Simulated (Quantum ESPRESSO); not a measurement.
# Input and output of a self-consistent single point for Pt (Fm-3m, 1 atom in the cell) (Quantum ESPRESSO)

Method: PBEsol, SSSP 1.1.2 efficiency (PBE) pseudopotentials (plane waves; Quantum ESPRESSO 7.5).

This input was run:

```fortran
&CONTROL
    calculation = 'scf',
    prefix = 'run',
    outdir = './tmp',
    pseudo_dir = './',
    tprnfor = .true.,
    tstress = .true.,
/
&SYSTEM
    ibrav = 2,
    celldm(1) = 7.3855032293,
    nat = 1,
    ntyp = 1,
    ecutwfc = 40,
    ecutrho = 320,
    occupations = 'smearing',
    smearing = 'gauss',
    degauss = 0.0073499,
    input_dft = 'pbesol',
/
&ELECTRONS
    conv_thr = 1.0d-10,
    mixing_beta = 0.4,
/
ATOMIC_SPECIES
Pt   195.0840  pt_pbe_v1.4.uspp.F.UPF
ATOMIC_POSITIONS {crystal}
Pt    0.0000000000    0.0000000000    0.0000000000
K_POINTS {automatic}
12 12 12  0 0 0
```

Output (repeated stretches shortened):

```
     G-vector sticks info
     --------------------
     sticks:   dense  smooth     PW     G-vecs:    dense   smooth      PW
     Sum         595     301    109                 9721     3479     725

     bravais-lattice index     =            2
     lattice parameter (alat)  =       7.3855  a.u.
     unit-cell volume          =     100.7118 (a.u.)^3
     number of atoms/cell      =            1
     number of atomic types    =            1
     number of electrons       =        16.00
     number of Kohn-Sham states=           12
     kinetic-energy cutoff     =      40.0000  Ry
     charge density cutoff     =     320.0000  Ry
     scf convergence threshold =      1.0E-10
     mixing beta               =       0.4000
     number of iterations used =            8  plain     mixing
     Exchange-correlation= PBESOL
                           (   1   4  10   8   0   0   0)

     crystal axes: (cart. coord. in units of alat)
               a(1) = (  -0.500000   0.000000   0.500000 )
               a(2) = (   0.000000   0.500000   0.500000 )
               a(3) = (  -0.500000   0.500000   0.000000 )

     reciprocal axes: (cart. coord. in units 2 pi/alat)
               b(1) = ( -1.000000 -1.000000  1.000000 )
               b(2) = (  1.000000  1.000000  1.000000 )
               b(3) = ( -1.000000  1.000000 -1.000000 )

     ./pt_pbe_v1.4.uspp.F.UPF
     Pseudo is Ultrasoft + core correction, Zval = 16.0
     Using radial grid of  985 points,  6 beta functions with:
     Q(r) pseudized with  8 coefficients,  rinner =    1.300   1.300   1.300
                                                       1.300   1.300

     atomic species   valence    mass     pseudopotential
     Pt               16.00   195.08400     Pt( 1.00)

     48 Sym. Ops., with inversion, found

   Cartesian axes

     site n.     atom                  positions (alat units)
         1        Pt     tau(   1) = (   0.0000000   0.0000000   0.0000000  )

     number of k points=    72  Gaussian smearing, width (Ry)=  0.0073
                       cart. coord. in units 2pi/alat
        k(    1) = (   0.0000000   0.0000000   0.0000000), wk =   0.0011574
        k(    2) = (  -0.0833333   0.0833333  -0.0833333), wk =   0.0092593
        k(    3) = (  -0.1666667   0.1666667  -0.1666667), wk =   0.0092593
   [... 69 lines left out ...]

     Dense  grid:     9721 G-vectors     FFT dimensions: (  30,  30,  30)

     Smooth grid:     3479 G-vectors     FFT dimensions: (  24,  24,  24)

     Initial potential from superposition of free atoms

     starting charge      15.5000, renormalised to      16.0000

     negative rho (up, down):  1.916E-01 0.000E+00

     Self-consistent Calculation

     iteration #  1     ecut=    40.00 Ry     beta= 0.40
     Davidson diagonalization with overlap
     ethr =  1.00E-02,  avg # of iterations =  4.4

     negative rho (up, down):  1.809E-01 0.000E+00

     total energy              =    -210.20341591 Ry
     estimated scf accuracy    <       0.78459810 Ry

     iteration #  2     ecut=    40.00 Ry     beta= 0.40
     Davidson diagonalization with overlap
     ethr =  4.90E-03,  avg # of iterations =  2.0

     negative rho (up, down):  1.788E-01 0.000E+00

     total energy              =    -210.30390945 Ry
     estimated scf accuracy    <       0.02133454 Ry

     iteration #  3     ecut=    40.00 Ry     beta= 0.40
     Davidson diagonalization with overlap
     ethr =  1.33E-04,  avg # of iterations =  2.2

     negative rho (up, down):  1.779E-01 0.000E+00

     total energy              =    -210.30823382 Ry
     estimated scf accuracy    <       0.00110987 Ry

   [... 5 blocks of this kind left out ...]

     iteration #  9     ecut=    40.00 Ry     beta= 0.40
     Davidson diagonalization with overlap
     ethr =  5.08E-12,  avg # of iterations =  2.4

     negative rho (up, down):  1.776E-01 0.000E+00

     total energy              =    -210.30838029 Ry
     estimated scf accuracy    <          1.1E-10 Ry

     iteration # 10     ecut=    40.00 Ry     beta= 0.40
     Davidson diagonalization with overlap
     ethr =  6.91E-13,  avg # of iterations =  1.9

     negative rho (up, down):  1.776E-01 0.000E+00

     End of self-consistent calculation

          k = 0.0000 0.0000 0.0000 (   411 PWs)   bands (ev):

   -29.7865 -29.7865 -29.7865  12.3243  18.8708  18.8708  18.8708  21.0923
    21.0923  37.2802  42.2905  42.2905

          k =-0.0833 0.0833-0.0833 (   423 PWs)   bands (ev):

   -29.8207 -29.7914 -29.7914  12.6073  18.7460  18.9806  18.9806  21.0319
    21.0319  37.7162  40.9673  42.7264

   [... 70 blocks of this kind left out ...]

     the Fermi energy is    22.7663 ev

!    total energy              =    -210.30838030 Ry
     estimated scf accuracy    <          1.9E-11 Ry
     smearing contrib. (-TS)   =      -0.00077442 Ry
     internal energy E=F+TS    =    -210.30760588 Ry

     The total energy is F=E-TS. E is the sum of the following terms:
     one-electron contribution =     -19.04370624 Ry
     hartree contribution      =      24.19217538 Ry
     xc contribution           =     -56.53329690 Ry
     ewald contribution        =    -158.92277811 Ry

     convergence has been achieved in  10 iterations

     negative rho (up, down):  1.776E-01 0.000E+00

     Forces acting on atoms (cartesian axes, Ry/au):

     atom    1 type  1   force =     0.00000000    0.00000000    0.00000000

     Total force =     0.000000     Total SCF correction =     0.000000

     negative rho (up, down):  1.776E-01 0.000E+00
          total   stress  (Ry/bohr**3)                   (kbar)     P=       11.18
   0.00007602  -0.00000000   0.00000000           11.18       -0.00        0.00
  -0.00000000   0.00007602   0.00000000           -0.00       11.18        0.00
   0.00000000   0.00000000   0.00007602            0.00        0.00       11.18

   JOB DONE.
```

The run converged in 10 iterations.

The starting cell has typed, rounded lattice constants, without a prior relaxation at this level. Its lattice was rescaled by up to half a per cent. Spin polarisation is off.
